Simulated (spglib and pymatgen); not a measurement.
Space group Ibam (No. 72); a = 10.012 Å, b = 11.570 Å, c = 5.896 Å, α = β = γ = 90.00°

```tsv
atom	site	symmetry	x	y	z
Ce	8j	..m	0.2698	0.1316	0.0000
Si	4b	222	0.0000	0.5000	0.2500
Si	8g	.2.	0.0000	0.2266	0.2500
Si	8j	..m	0.3469	0.3928	0.0000
Ir	4a	222	0.0000	0.0000	0.2500
Ir	8j	..m	0.1140	0.3610	0.0000
```

Which reflections appear in the electron diffraction pattern down [1 -1 0]?

one of each Friedel pair, out to 0.73 1/Å (kinematic intensities, thin crystal, no double diffraction; above 0.5 % of the strongest):

```tsv
hkl	g (1/Å)	d (Å)	I (%)
220	0.264	3.786	4.5
002	0.339	2.948	55
112	0.364	2.747	16
1 1 -2	0.364	2.747	16
330	0.396	2.524	5.0
222	0.430	2.326	2.2
2 2 -2	0.430	2.326	2.2
332	0.522	1.917	11
3 3 -2	0.522	1.917	11
440	0.528	1.893	24
442	0.628	1.593	4.1
4 4 -2	0.628	1.593	4.1
550	0.660	1.514	2.8
004	0.678	1.474	100
224	0.728	1.374	1.4
2 2 -4	0.728	1.374	1.4
```

Coordinates from mp-1105703 of the Materials Project (computed, not measured). Worked out with spglib and pymatgen to 0.01 Å.
